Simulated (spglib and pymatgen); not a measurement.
Space group P6₃/mcm (No. 193); a = 9.5883 Å, b = 9.5883 Å, c = 6.6745 Å, α = 90.00°, β = 90.00°, γ = 120.00°

```csv
atom,site,symmetry,x,y,z
La,4d,3.2,0.3333,0.6667,0.0000
La,6g,m2m,0.2548,0.2548,0.7500
Sb,6g,m2m,0.3825,0.3825,0.2500
```

In the conventional cell, repeated periodically, the Sb atom at (0.3825, 0.3825, 0.2500) of the first cell is removed; no atom relaxes.

Q: Give the symmetry of the changed crystal and its independent sites.

A: Orthorhombic, point group mm2 (order 4, from 24), Pearson symbol oS30. (No energy is implied.) Sites in one of the equivalent settings:

Space group Amm2 (No. 38); a = 6.675 Å, b = 16.607 Å, c = 9.588 Å, α = β = γ = 90.00°

```json
[
 {"atom": "La", "site": "8f", "symmetry": "1", "x": "0.2500", "y": "0.3333", "z": "0.0000"},
 {"atom": "La", "site": "2a", "symmetry": "mm2", "x": "0.0000", "y": "0.0000", "z": "0.7452"},
 {"atom": "La", "site": "2b", "symmetry": "mm2", "x": "0.5000", "y": "0.5000", "z": "0.7548"},
 {"atom": "La", "site": "4e", "symmetry": "m..", "x": "0.5000", "y": "0.3726", "z": "0.3726"},
 {"atom": "La", "site": "4d", "symmetry": "m..", "x": "0.0000", "y": "0.1274", "z": "0.1274"},
 {"atom": "Sb", "site": "2b", "symmetry": "mm2", "x": "0.5000", "y": "0.5000", "z": "0.1175"},
 {"atom": "Sb", "site": "4e", "symmetry": "m..", "x": "0.5000", "y": "0.1913", "z": "0.1913"},
 {"atom": "Sb", "site": "4d", "symmetry": "m..", "x": "0.0000", "y": "0.3087", "z": "0.3087"}
]
```

Structure: Materials Project mp-1106084, relaxed with DFT. Analysis: spglib and pymatgen, 0.01 Å.
